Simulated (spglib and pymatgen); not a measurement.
**Nb$_{6}$Fe$_{16}$Si$_{7}$ structure problem**

Space group Fm-3m (No. 225); a = b = c = 11.1525 Å, α = β = γ = 90.00°

```
atom  site  symmetry       x       y       z
----  ----  --------  ------  ------  ------
Nb     24e      4m.m  0.0000  0.0000  0.2070
Fe     32f       .3m  0.3797  0.3797  0.3797
Fe     32f       .3m  0.1743  0.1743  0.1743
Si     24d      m.mm  0.0000  0.2500  0.2500
Si      4b      m-3m  0.5000  0.5000  0.5000
```

Primitive lattice vectors (Å):
```
0.0000  5.5762  5.5762
5.5762  0.0000  5.5762
5.5762  5.5762  0.0000
```

Task: Compute the reciprocal basis b1, b2, b3 (a_i·b_j = 2π δ_ij).

Result: rows in 1/Å:
```
-0.5634   0.5634   0.5634
 0.5634  -0.5634   0.5634
 0.5634   0.5634  -0.5634
```

Zone volume 0.7153 Å⁻³.

Task: Reduce the Γ-centred 5×5×5 Monkhorst–Pack mesh by symmetry and time reversal: how many points are left?

Result: 10 of 125.

Structure: Materials Project mp-542995, relaxed with DFT. (spglib and pymatgen; tolerance 0.01 Å.)
